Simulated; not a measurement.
# Photoemission of the MXene Hf3N2 with F ends

Aim: core-level components, unfolded bands and work function of the MXene Hf3N2 with F ends.

Program: an electronic-structure code. Level of theory: DFT, PBE, plane-wave PAW, default files, scalar-relativistic, in the first sound run; inputs show where later runs differ. Results are calculated unless marked as measured.

Most raw output is cut from this account.

### Step 1. The structure

The cell holds 7 atoms: 2 F, 3 Hf and 2 N. Its edges and angles: a = 3.250 Å, b = 3.250 Å, c = 22.300 Å, α = 90.0°, β = 90.0°, γ = 120.0°. It derives from Hf3N2. How the cell was made: MXene sheet; termination: F; lattice typed at the start. Regions: L1, 1 atom (1 F); L2, 1 atom (1 Hf); L3, 1 atom (1 N); in, 2 atoms (1 Hf and 1 N); rest, 2 atoms (1 Hf and 1 F). Vacuum lies along c.

### Step 2. Relaxing the atoms

Levels and vacuum steps follow bond lengths, so the atoms are relaxed first.

File input.yaml:

```yaml
crystal:
  lattice:
    - [3.25, 0.0, 0.0]
    - [-1.625, 2.8145825623, 0.0]
    - [0.0, 0.0, 22.3]
  atoms:
    - { symbol: F, position: [0.666666667, 0.333333333, 0.66367713] }
    - { symbol: Hf, position: [0.333333333, 0.666666667, 0.607623318] }
    - { symbol: "N", position: [0.0, 0.0, 0.553811659] }
    - { symbol: Hf, position: [0.666666667, 0.333333333, 0.5] }
    - { symbol: "N", position: [0.333333333, 0.666666667, 0.446188341] }
    - { symbol: Hf, position: [0.0, 0.0, 0.392376682] }
    - { symbol: F, position: [0.666666667, 0.333333333, 0.33632287] }
kpoints:
  mp_grid: { grid: [12, 12, 1] }
scf:
  occupations: { method: fermi_dirac, width: 0.05 }
  n_extra_bands: 8
hamiltonian:
  xc: pbe
  pseudopotentials: { kind: paw }
output:
  forces: true
  write_potential: true
  volumetric_format: []
relax:
  f_tol: 0.03
  max_steps: 45
  cell: { fix: [c, alpha, beta] }
```

The run is started by

```
$ dft run input.yaml --threads 8 --pin off --max-ram 12288MiB --backend cpu --events-out ev --progress --plain --runs-dir out
```

It took 13 s on 8 threads of Arm Neoverse V1, shared host; peak memory 0.98 GiB.

The steps of the relaxation:

| step | energy less that of the first step (eV) | largest force component (eV/Å) | pressure (GPa) | volume (Å³) |
| --- | --- | --- | --- | --- |
| 1 | 0.0000 | 1.5070 | 2.89 | 203.99 |
| 2 | -0.3590 | 0.3061 | -0.03 | 201.46 |
| 3 | -0.3794 | 0.0269 | 0.03 | 199.22 |
| 4* | -0.3734 | 0.0274 | -0.03 | 199.22 |
| 5 | -0.3742 | 0.0123 | -0.01 | 198.88 |
| 6* | -0.3736 | 0.0123 | -0.01 | 198.88 |

Relaxation steps marked * repeat the geometry before them on a plane-wave basis chosen anew for their cell, so energy and pressure can jump there.

Forces are held to the 12 operations that the run works with; a distortion that breaks them can't arise in this run.

| cell as run | before | after | change |
| --- | --- | --- | --- |
| a (Å) | 3.250 | 3.209 | -1.3 % |
| b (Å) | 3.250 | 3.209 | -1.3 % |

The atoms that moved most (Å, along periodic axes as changes of fractional coordinates times the final cell, across vacuum about the mean position):

| atom | dx | dy | dz | length |
| --- | --- | --- | --- | --- |
| F1 | 0.000 | 0.000 | 0.251 | 0.251 |
| F7 | 0.000 | 0.000 | -0.251 | 0.251 |
| N5 | 0.000 | 0.000 | -0.153 | 0.153 |
| N3 | 0.000 | 0.000 | 0.153 | 0.153 |
| Hf6 | 0.000 | 0.000 | -0.125 | 0.125 |
| Hf2 | 0.000 | 0.000 | 0.125 | 0.125 |

This step gave:

| Item | Value |
| --- | --- |
| free energy | -49557.6943 eV |
| energy at zero smearing | -49557.6876 eV |
| smearing term TS | 0.01350 eV |
| Fermi energy | 6.873 eV |
| symmetry operations | 12 |
| pressure | -0.01331 GPa |
| work function, upper face | 3.215 eV |
| work function, lower face | 3.215 eV |

The relaxation ends with a largest force component of 0.012 eV/Å.

### Step 3. Layer-resolved bands, DOS and potential

The main run: bands along the zone's path, each state's share in the top and middle regions, the DOS and the planar potential.

File input.yaml:

```yaml
crystal:
  lattice:
    - [3.209040986, 0.0, 0.0]
    - [-1.604520493, 2.7791110157, 0.0]
    - [0.0, 0.0, 22.3]
  atoms:
    - { symbol: F, position: [0.6666666667, 0.3333333333, 0.6749541578] }
    - { symbol: Hf, position: [0.3333333333, 0.6666666667, 0.6132482336] }
    - { symbol: "N", position: [0.0, 0.0, 0.5606838013] }
    - { symbol: Hf, position: [0.6666666667, 0.3333333333, 0.5] }
    - { symbol: "N", position: [0.3333333333, 0.6666666667, 0.4393161987] }
    - { symbol: Hf, position: [0.0, 0.0, 0.3867517664] }
    - { symbol: F, position: [0.6666666667, 0.3333333333, 0.3250458422] }
kpoints:
  mp_grid: { grid: [12, 12, 1] }
scf:
  occupations: { method: fermi_dirac, width: 0.05 }
  n_extra_bands: 8
hamiltonian:
  xc: pbe
  pseudopotentials: { kind: paw }
output:
  forces: true
  write_potential: true
  volumetric_format: []
  efg: { contact_densities: true }
  dos:
    projected: true
    de: 0.05
    e_range: [-30, 12]
    method: { smearing: { sigma: 0.15, scheme: gaussian } }
  eigenstates:
    kpoints:
      - [0.33333333, 0.33333333, 0.0]
      - [0.31666667, 0.31666667, 0.0]
      - [0.3, 0.3, 0.0]
      - [0.28333333, 0.28333333, 0.0]
      - [0.26666667, 0.26666667, 0.0]
      - [0.25, 0.25, 0.0]
      # [... 40 more points ...]
      - [0.36666667, 0.26666667, 0.0]
      - [0.35, 0.3, 0.0]
    e_range: [-8.0, 4.0]
    unfold:
      supercell_matrix: [[1, 0, 0], [0, 1, 0], [0, 0, 1]]
      layers:
        axis: 3
        edges: [0.156951, 0.431614, 0.473094, 0.526906, 0.568386, 0.843049]
```

Elapsed: 7.2 s, on 8 threads; peak memory 1 GiB.

Numbers from this step:

| Quantity | Value |
| --- | --- |
| zero of energy | Fermi level |
| share of occupied states in no projected shell | 0.0026 of the occupied states in the window |
| DOS at the Fermi level | 1.659 states/eV/cell |
| work function, upper face | 3.216 eV |
| work function, lower face | 3.216 eV |

A(k,E), total over k along the path and E. Zero: Fermi level.

Values in eV⁻¹, 12 rows by 16 columns, each cell a mean:
```
2.5 0.7 0.3 0.9 3.0 2.9 3.3 2.8 3.4 2.4 1.9 0.9 0.3 0.5 2.1 2.6
2.1 1.8 1.8 2.1 3.1 3.5 3.5 3.5 3.1 2.2 0.8 0.1 0.1 0.1 0.8 2.9
2.2 0.9 0.6 0.3 0.3 1.7 3.4 2.8 1.8 1.3 1.0 0.5 0.3 0.8 0.9 1.2
0.1 1.7 2.1 1.7 2.1 1.7 0.5 0.9 0.7 0.2 0.3 0.8 1.0 0.4 0.4 0.5
0.0 0.1 0.3 0.8 0.3 0.1 0.1 0.1 0.7 0.6 0.1 0.1 0.1 0.1 0.7 0.1
0.0 0.0 0.1 0.1 0.1 0.1 0.1 0.1 0.1 0.7 0.8 0.1 0.1 0.7 0.3 0.0
0.0 0.0 0.0 0.0 0.1 0.1 0.1 0.1 0.1 0.1 0.5 1.1 1.1 0.6 0.0 0.0
0.0 0.1 0.1 0.1 0.1 0.2 0.3 0.2 0.1 0.1 0.1 0.2 0.2 0.1 0.1 0.0
0.1 0.2 0.2 0.6 1.8 2.8 2.8 2.9 2.2 1.6 1.3 1.4 1.5 0.9 0.2 0.1
3.2 3.6 4.3 4.1 3.2 2.7 3.0 2.8 2.9 3.2 3.3 3.1 2.7 3.2 3.9 3.2
2.7 2.4 1.5 1.4 1.3 0.7 0.4 0.5 1.1 1.4 1.5 1.6 2.0 2.0 2.1 2.7
1.2 1.2 1.2 1.3 1.4 1.4 1.6 1.5 1.4 1.4 1.4 1.2 1.1 1.2 1.2 1.2
```
Columns: k along the path (Å⁻¹) from 0 to 3.09; rows upwards: E (eV) from -7.7 to 1.61.

A(k,E), top over k along the path and E. Zero: Fermi level.

Ten even steps from '0' (0.01 eV⁻¹) to '9' (2.17 eV⁻¹), each cell a mean:
```
430000146413641384352200013355
543110024897779924412000000324
343233358777468554220000000153
412333321223431332100000000225
230000000023333322210000002101
014100000133332100123222220000
000432123210001100000000000010
000012321000000110000000000100
000000000000000011000000000100
000000000000000001100000001000
000000000000000000010000010000
000000000000000000001100100000
000000000000000000000011000000
000000000000000000000000000000
000000000001110000000000000000
000000001233333221111111100000
000001234432223432222222231000
444455432223332233333221123344
444433322211011222333344444544
100000000000000000000000000001
000000012333233321000000000000
111222211112221112222222222211
```
Columns: k along the path (Å⁻¹) from 0 to 3.09; rows upwards: E (eV) from -7.7 to 1.61.

A(k,E), middle over k along the path and E. Zero: Fermi level.

Values in eV⁻¹, 12 rows by 16 columns, each cell a mean:
```
0.14 0.04 0.02 0.09 0.27 0.18 0.14 0.15 0.16 0.27 0.22 0.13 0.04 0.07 0.26 0.12
0.17 0.05 0.07 0.13 0.31 0.26 0.16 0.18 0.40 0.37 0.12 0.01 0.01 0.01 0.09 0.35
0.45 0.16 0.03 0.03 0.04 0.45 0.94 0.77 0.37 0.09 0.03 0.02 0.01 0.03 0.03 0.25
0.03 0.36 0.45 0.35 0.50 0.45 0.13 0.26 0.18 0.02 0.01 0.03 0.04 0.02 0.07 0.10
0.01 0.02 0.06 0.19 0.08 0.02 0.01 0.02 0.18 0.15 0.01 0.01 0.01 0.01 0.15 0.01
0.00 0.01 0.01 0.01 0.01 0.01 0.01 0.01 0.01 0.18 0.21 0.02 0.01 0.15 0.07 0.00
0.00 0.01 0.01 0.01 0.01 0.01 0.01 0.01 0.01 0.01 0.12 0.30 0.29 0.13 0.01 0.00
0.01 0.01 0.01 0.01 0.01 0.01 0.01 0.01 0.01 0.01 0.01 0.02 0.03 0.01 0.01 0.01
0.02 0.02 0.03 0.06 0.12 0.14 0.11 0.13 0.12 0.10 0.09 0.09 0.10 0.09 0.03 0.02
0.51 0.51 0.51 0.41 0.29 0.30 0.35 0.32 0.27 0.31 0.35 0.36 0.31 0.39 0.54 0.51
0.29 0.27 0.21 0.19 0.16 0.09 0.04 0.06 0.14 0.18 0.20 0.21 0.26 0.24 0.22 0.29
0.07 0.09 0.13 0.18 0.18 0.17 0.17 0.17 0.17 0.19 0.16 0.10 0.09 0.08 0.07 0.07
```
Columns: k along the path (Å⁻¹) from 0 to 3.09; rows upwards: E (eV) from -7.7 to 1.61.

Peaks of A(k,E) at the labelled points: for each region the eleven nearest the zero at most, each over 6 % of that point's highest, and the highest may be left out; weight and spread sum the levels within three half widths or 0.3 eV, so near peaks share levels. Peaks of the spectral function, the first 40 of 69 rows:

| point | weight on | E (eV) | A (1/eV) | weight near the peak | rms spread of levels (eV) |
| --- | --- | --- | --- | --- | --- |
| K | total | -7.54 | 4.054 | 1 | 0 |
| K | total | -6.42 | 8.425 | 3 | 0.134 |
| K | total | -6.14 | 5.277 | 5 | 0.243 |
| K | total | -5.88 | 8.471 | 3 | 0.122 |
| K | total | 0.02 | 8.528 | 3 | 0.098 |
| K | total | 0.22 | 5.128 | 3 | 0.098 |
| K | total | 0.92 | 4.495 | 1 | 0 |
| K | total | 1.26 | 8.244 | 2 | 0 |
| K | top | -7.54 | 0.791 | 0.195 | 0 |
| K | top | -6.42 | 1.383 | 0.549 | 0.14 |
| K | top | -6.14 | 1.174 | 1.023 | 0.235 |
| K | top | -5.88 | 1.993 | 0.703 | 0.121 |
| K | top | 0.02 | 2.518 | 0.9 | 0.099 |
| K | top | 0.22 | 1.6 | 0.9 | 0.099 |
| K | top | 0.92 | 1.942 | 0.439 | 0 |
| K | top | 1.26 | 3.335 | 0.809 | 0 |
| K | middle | -7.54 | 0.211 | 0.051 | 0 |
| K | middle | -6.42 | 0.95 | 0.265 | 0.099 |
| K | middle | -5.88 | 1.676 | 0.451 | 0.071 |
| K | middle | 0.02 | 1.852 | 0.574 | 0.086 |
| K | middle | 0.2 | 0.74 | 0.574 | 0.086 |
| K | middle | 1.26 | 0.329 | 0.079 | 0 |
| Γ | total | -7.26 | 4.225 | 1 | 0 |
| Γ | total | -5.92 | 8.13 | 2 | 0 |
| Γ | total | -5.42 | 4.286 | 1 | 0 |
| Γ | total | -4.78 | 8.068 | 2 | 0 |
| Γ | total | -0.46 | 10.39 | 3 | 0.035 |
| Γ | total | 0.24 | 5.22 | 2 | 0.074 |
| Γ | total | 0.38 | 5.227 | 2 | 0.074 |
| Γ | total | 0.9 | 8.212 | 2 | 0 |
| Γ | total | 1.48 | 6.246 | 2 | 0.045 |
| Γ | top | -7.26 | 1.594 | 0.374 | 0 |
| Γ | top | -5.92 | 1.551 | 0.375 | 0 |
| Γ | top | -5.42 | 1.301 | 0.31 | 0 |
| Γ | top | -4.78 | 1.946 | 0.481 | 0 |
| Γ | top | -0.46 | 2.486 | 0.703 | 0.034 |
| Γ | top | 0.24 | 1.911 | 0.738 | 0.074 |
| Γ | top | 0.38 | 1.934 | 0.738 | 0.074 |
| Γ | top | 0.9 | 3.608 | 0.886 | 0 |
| Γ | top | 1.46 | 2.455 | 0.78 | 0.045 |

The DOS has structure finer than the step of the table below, so its rows give means over 1 eV, whole bins alone (the curve runs from -28.3 to 1.68 eV). Peaks (eV: height): total -26.3: 13.7, -13.3: 97.2, -12.7: 50.0, -8.0: 15.4; Hf 4f -13.3: 96.6, -12.7: 49.7; F 2p -8.0: 13.5; Hf 5d -6.0: 2.82, -0.7: 2.17, 0.3: 3.14, 1.0: 2.88; N 2p -7.4: 2.14, -6.0: 6.48.

* holds the states left over by the projection beside any projected weight of its own. Table of DOS by E, zero at the Fermi level; means over each step; 7 of 9 lines; values in states/eV/cell:

| E (eV) | total | Hf 4f | F 2p | Hf 5d | N 2p | Hf 6s | Hf 6p* |
| --- | --- | --- | --- | --- | --- | --- | --- |
| -27 | 0.485 | 2.4e-4 | 7.5e-4 | 0.0192 | 7.9e-5 | 0.0179 | 0.0142 |
| -26 | 3.52 | 0.00176 | 0.00534 | 0.171 | 4.0e-4 | 0.0844 | 0.101 |
| -25 | 0 | 0 | 0 | 0 | 0 | 0 | 0 |
| -24 | 0 | 0 | 0 | 0 | 0 | 0 | 0 |
| -23 | 0 | 0 | 0 | 0 | 0 | 0 | 0 |
| -22 | 0 | 0 | 0 | 0 | 0 | 0 | 0 |
| -21 | 0 | 0 | 0 | 0 | 0 | 0 | 0 |
| -20 | 0 | 0 | 0 | 0 | 0 | 0 | 0 |
| -19 | 0 | 0 | 0 | 0 | 0 | 0 | 0 |
| -18 | 0.00131 | 0 | 0 | 1.2e-5 | 0 | 5.2e-4 | 3.0e-5 |
| -17 | 0.949 | 0.0138 | 7.5e-4 | 0.129 | 0.00171 | 0.195 | 0.0303 |
| -16 | 3.05 | 0.0784 | 0.00184 | 0.613 | 0.00382 | 0.180 | 0.111 |
| -15 | 0 | 0 | 0 | 6.6e-6 | 0 | 7.5e-7 | 1.7e-6 |
| -14 | 1.76 | 1.76 | 0.00249 | 0.00118 | 0.00294 | 8.6e-4 | 1.6e-4 |
| -13 | 39.7 | 39.5 | 0.0323 | 0.0362 | 0.0597 | 0.0219 | 0.00479 |
| -12 | 0.506 | 0.503 | 3.5e-5 | 6.2e-4 | 7.8e-4 | 3.0e-4 | 8.1e-5 |
| -11 | 0 | 0 | 0 | 0 | 0 | 0 | 0 |
| -10 | 0.0129 | 0 | 0.00617 | 0.00316 | 0.00222 | 0.00125 | 3.6e-5 |
| -9 | 3.95 | 0.0114 | 2.74 | 0.560 | 0.328 | 0.234 | 0.0288 |
| -8 | 8.63 | 0.0242 | 6.92 | 0.853 | 0.520 | 0.165 | 0.0780 |
| -7 | 1.70 | 0.0115 | 0.501 | 0.303 | 0.711 | 0.114 | 0.0354 |
| -6 | 7.64 | 0.0366 | 0.567 | 1.92 | 4.77 | 0.108 | 0.215 |
| -5 | 2.07 | 0.0179 | 0.132 | 0.465 | 1.38 | 0.0121 | 0.0486 |
| -4 | 0.0506 | 0 | 0.00198 | 0.0476 | 5.7e-4 | 3.2e-5 | 3.8e-4 |
| -3 | 0.555 | 8.8e-4 | 0.0240 | 0.491 | 0.0323 | 2.5e-4 | 0.00550 |
| -2 | 0.887 | 0.00184 | 0.0389 | 0.760 | 0.0690 | 0.00234 | 0.0127 |
| -1 | 1.69 | 0.00348 | 0.0669 | 1.35 | 0.193 | 0.0302 | 0.0371 |
| 0 | 2.36 | 0.00358 | 0.102 | 1.90 | 0.214 | 0.0684 | 0.0512 |
| 1 | 3.07 | 0.00274 | 0.130 | 2.24 | 0.180 | 0.312 | 0.0978 |

Sums over each group's atoms; a table of it gives point samples, which can step over narrow peaks. DOS of the group against E, zero at the Fermi level; 7 of 17 lines; values in states/eV:

| E (eV) | inner group: Hf 4f | layer 1: F 2p | other layers: F 2p | layer 3: N 2p | inner group: N 2p | layer 2: Hf 5d | other layers: Hf 5d |
| --- | --- | --- | --- | --- | --- | --- | --- |
| -28 | 0 | 0 | 0 | 0 | 0 | 0 | 0 |
| -26 | 0 | 5.4e-4 | 5.4e-4 | 2.8e-5 | 2.8e-5 | 0.0200 | 0.0200 |
| -24 | 0 | 0 | 0 | 0 | 0 | 0 | 0 |
| -22 | 0 | 0 | 0 | 0 | 0 | 0 | 0 |
| -20 | 0 | 0 | 0 | 0 | 0 | 0 | 0 |
| -18 | 0 | 0 | 0 | 0 | 0 | 0 | 0 |
| -16 | 0.0416 | 8.8e-4 | 8.8e-4 | 0.00195 | 0.00195 | 0.218 | 0.218 |
| -14 | 0 | 0 | 0 | 0 | 0 | 0 | 0 |
| -12 | 0 | 0 | 0 | 0 | 0 | 0 | 0 |
| -10 | 0 | 0 | 0 | 0 | 0 | 0 | 0 |
| -8 | 0.00298 | 5.26 | 5.26 | 0.140 | 0.140 | 0.504 | 0.504 |
| -6 | 0.0121 | 0.265 | 0.265 | 2.95 | 2.95 | 0.563 | 0.563 |
| -4 | 0 | 3.3e-5 | 3.3e-5 | 0 | 0 | 3.9e-4 | 3.9e-4 |
| -2 | 8.3e-4 | 0.0189 | 0.0189 | 0.0383 | 0.0383 | 0.179 | 0.179 |
| 0 | 0.00153 | 0.0446 | 0.0446 | 0.0919 | 0.0919 | 0.604 | 0.604 |

Simulated valence spectra by photon energy, shown to 13 eV, since a deeper line would dwarf them at some energies; the 100 % can be that line's tail at the edge; this run's widths, added to any smearing of the DOS itself: Gaussian 0.35 eV, Lorentzian 0.2 eV. The intensity by binding energy, zero at the Fermi level; values in % of the maximum within 13 eV:

| binding energy (eV) | 21.2 eV | 60 eV | 1486.7 eV | 8047.8 eV |
| --- | --- | --- | --- | --- |
| -1 | 0.537 | 0.106 | 0.0446 | 0.162 |
| 0 | 8.33 | 1.03 | 0.347 | 2.34 |
| 1 | 17.2 | 1.93 | 0.720 | 5.09 |
| 2 | 9.37 | 1.12 | 0.422 | 2.84 |
| 3 | 7.69 | 0.955 | 0.362 | 2.35 |
| 4 | 1.84 | 0.456 | 0.112 | 0.402 |
| 5 | 17.5 | 3.23 | 0.433 | 2.13 |
| 6 | 62.2 | 11.3 | 1.40 | 8.60 |
| 7 | 13.0 | 7.12 | 0.384 | 1.58 |
| 8 | 88.9 | 88.6 | 1.42 | 4.92 |
| 9 | 36.5 | 32.1 | 0.916 | 3.64 |
| 10 | 2.03 | 1.75 | 0.574 | 0.726 |
| 11 | 0.715 | 0.687 | 1.23 | 1.29 |
| 12 | - | 0.740 | 6.09 | 6.22 |

Maxima picked by a test of local sharpness, so broad peaks and shoulders can be missing; peaks within 0.45 eV of a curve's cut are left out. Valence peaks, by row:

| photon energy (eV) | binding energy (eV) | height (% of the maximum within 13 eV) | main shell | its share (%) |
| --- | --- | --- | --- | --- |
| 21.2 | 8.15 | 100 | F 2p | 83.43 |
| 21.2 | 6.05 | 62.59 | N 2p | 55.15 |
| 21.2 | 3 | 7.757 | Hf 5d | 87.72 |
| 21.2 | 0.65 | 24.32 | Hf 5d | 88.27 |
| 60 | 26.35 | 19.76 | F 2s | 97.83 |
| 60 | 13.3 | 22.84 | Hf 4f | 96.28 |
| 60 | 8.15 | 100 | F 2p | 98.42 |
| 60 | 6.2 | 12.05 | F 2p | 62.91 |
| 1487 | 26.35 | 4.786 | F 2s | 95.48 |
| 1487 | 13.3 | 168.4 | Hf 4f | 99.97 |
| 8048 | 26.35 | 22.63 | F 2s | 92.17 |
| 8048 | 16.25 | 8.652 | N 2s | 40.03 |
| 8048 | 13.3 | 162.4 | Hf 4f | 99.79 |
| 8048 | 8.25 | 5.805 | Hf 5d | 66.73 |
| 8048 | 6 | 8.653 | Hf 5d | 89.94 |
| 8048 | 0.65 | 6.916 | Hf 5d | 95.71 |

From the Fermi level. Table of planar mean, electrostatic potential by z:

| z (Å) | planar mean, electrostatic potential (eV) |
| --- | --- |
| 0.0 | 3.22 |
| 0.5 | 3.22 |
| 1.0 | 3.22 |
| 1.5 | 3.22 |
| 2.0 | 3.22 |
| 2.5 | 3.22 |
| 3.0 | 3.22 |
| 3.5 | 3.22 |
| 4.0 | 3.22 |
| 4.5 | 3.21 |
| 5.0 | 3.21 |
| 5.5 | 3.19 |
| 6.0 | 3.05 |
| 6.5 | 2.12 |
| 7.0 | -4.46 |
| 7.5 | -7.80 |
| 8.0 | -10.5 |
| 8.5 | -15.3 |
| 9.0 | -13.5 |
| 9.5 | -10.8 |
| 10.0 | -9.42 |
| 10.5 | -9.58 |
| 11.0 | -14.5 |
| 11.5 | -13.2 |
| 12.0 | -8.24 |
| 12.5 | -10.4 |
| 13.0 | -11.3 |
| 13.5 | -14.9 |
| 14.0 | -14.3 |
| 14.5 | -8.48 |
| 15.0 | -7.18 |
| 15.5 | -1.53 |
| 16.0 | 2.71 |
| 16.5 | 3.14 |
| 17.0 | 3.20 |
| 17.5 | 3.21 |
| 18.0 | 3.22 |
| 18.5 | 3.22 |
| 19.0 | 3.22 |
| 19.5 | 3.22 |
| 20.0 | 3.22 |
| 20.5 | 3.22 |
| 21.0 | 3.22 |
| 21.5 | 3.22 |
| 22.0 | 3.22 |

The intensity has structure finer than the step of the table below, so its rows give means over 1 eV, whole bins alone (the curve runs from -28.3 to 1.38 eV). Peaks (eV: height): F K -8.2: 99.3; F K, E along x -8.1: 98.3; F K, E along y -8.1: 98.3; F K, E along z -8.2: 108; Hf L-beta5 -6.0: 100.0.

Shapes are the site's partial DOS without matrix elements, which overweights lines from ligand s bands. Table of intensity by emission energy less the core level's binding energy, zero at the Fermi level; means over each step; 7 of 9 lines; values in % of the unpolarised maximum:

| emission energy less the core level's binding energy (eV) | F K | F K, E along x | F K, E along y | F K, E along z | Hf L-beta5 | N K | N K, E along x |
| --- | --- | --- | --- | --- | --- | --- | --- |
| -27 | 0.0364 | 0.0137 | 0.0137 | 0.0816 | 7.30 | 0.0103 | 0.00900 |
| -26 | 0.0632 | 0.0158 | 0.0158 | 0.158 | 7.90 | 0.0142 | 0.0121 |
| -25 | 0.0184 | 0.0166 | 0.0166 | 0.0221 | 7.47 | 0.00898 | 0.00893 |
| -24 | 0.0191 | 0.0187 | 0.0187 | 0.0199 | 6.95 | 0.00992 | 0.00991 |
| -23 | 0.0215 | 0.0214 | 0.0214 | 0.0217 | 6.95 | 0.0112 | 0.0111 |
| -22 | 0.0246 | 0.0246 | 0.0246 | 0.0246 | 7.53 | 0.0126 | 0.0126 |
| -21 | 0.0286 | 0.0287 | 0.0287 | 0.0284 | 8.75 | 0.0145 | 0.0145 |
| -20 | 0.0336 | 0.0338 | 0.0338 | 0.0333 | 10.8 | 0.0168 | 0.0168 |
| -19 | 0.0403 | 0.0406 | 0.0406 | 0.0398 | 14.1 | 0.0198 | 0.0199 |
| -18 | 0.0497 | 0.0498 | 0.0498 | 0.0496 | 18.9 | 0.0249 | 0.0251 |
| -17 | 0.0722 | 0.0706 | 0.0706 | 0.0755 | 24.4 | 0.0684 | 0.0767 |
| -16 | 0.0971 | 0.0968 | 0.0968 | 0.0978 | 27.0 | 0.103 | 0.0968 |
| -15 | 0.108 | 0.109 | 0.109 | 0.105 | 25.8 | 0.0510 | 0.0511 |
| -14 | 0.254 | 0.259 | 0.259 | 0.244 | 24.5 | 0.259 | 0.269 |
| -13 | 0.500 | 0.508 | 0.508 | 0.485 | 25.6 | 1.02 | 1.03 |
| -12 | 0.355 | 0.363 | 0.363 | 0.338 | 29.7 | 0.224 | 0.222 |
| -11 | 0.681 | 0.707 | 0.707 | 0.629 | 37.9 | 0.174 | 0.173 |
| -10 | 2.78 | 3.10 | 3.10 | 2.13 | 51.1 | 0.644 | 0.622 |
| -9 | 37.9 | 40.3 | 40.3 | 33.1 | 67.9 | 6.78 | 6.05 |
| -8 | 74.1 | 74.2 | 74.2 | 73.8 | 83.4 | 12.1 | 13.5 |
| -7 | 11.0 | 9.84 | 9.84 | 13.3 | 94.7 | 21.2 | 22.2 |
| -6 | 6.72 | 5.37 | 5.37 | 9.42 | 99.5 | 83.8 | 80.5 |
| -5 | 2.27 | 2.04 | 2.04 | 2.74 | 95.1 | 30.8 | 32.0 |
| -4 | 0.446 | 0.420 | 0.420 | 0.497 | 88.7 | 1.57 | 1.86 |
| -3 | 0.511 | 0.399 | 0.399 | 0.736 | 87.9 | 1.10 | 1.35 |
| -2 | 0.593 | 0.445 | 0.445 | 0.889 | 89.7 | 1.56 | 1.99 |
| -1 | 0.863 | 0.675 | 0.675 | 1.24 | 86.7 | 3.63 | 3.28 |
| 0 | 0.545 | 0.468 | 0.468 | 0.668 | 73.2 | 2.13 | 1.63 |

Sums over each group's atoms; left-over states aren't shared out by site. Site centres, by row:

| group | element | shell | occupied states | centre of occupied part (eV) | centre up to the window's top (eV) |
| --- | --- | --- | --- | --- | --- |
| layer 1 | F | 2s | 1.832 | -25.95 | -25.48 |
| layer 1 | F | 2p | 5.542 | -8.039 | -7.855 |
| layer 2 | Hf | 6s | 0.3929 | -12.27 | -7.537 |
| layer 2 | Hf | 5d | 2.738 | -6.113 | -3.415 |
| layer 2 | Hf | 4f | 13.99 | -13.29 | -13.29 |
| layer 3 | N | 2s | 1.394 | -15.88 | -15.33 |
| layer 3 | N | 2p | 4.082 | -6.042 | -5.715 |
| inner group | Hf | 6s | 0.4007 | -11.49 | -10.52 |
| inner group | Hf | 5d | 2.92 | -5.716 | -4.45 |
| inner group | Hf | 4f | 13.99 | -12.72 | -12.71 |
| inner group | N | 2s | 1.394 | -15.88 | -15.33 |
| inner group | N | 2p | 4.082 | -6.042 | -5.715 |
| other layers | Hf | 6s | 0.3929 | -12.27 | -7.537 |
| other layers | Hf | 5d | 2.738 | -6.113 | -3.415 |
| other layers | Hf | 4f | 13.99 | -13.29 | -13.29 |
| other layers | F | 2s | 1.832 | -25.95 | -25.48 |
| other layers | F | 2p | 5.542 | -8.039 | -7.855 |

(Part 1 of 2 ends here.)

[Logs are printed without paths, hosts, clocks, repeated set-up lines and the standing remarks that a program may print on its own settings, such as how far it seeks lower states.]

[Hosts, paths, dates, database ids (printed as entryN), source tags and the programs' standing remarks are cut or masked in the printed files.]

[Maps of the electrostatic potential energy from the program leave out the sawtooth potential of an applied field or a dipole correction, so their vacuum need not be flat; work functions include it.]
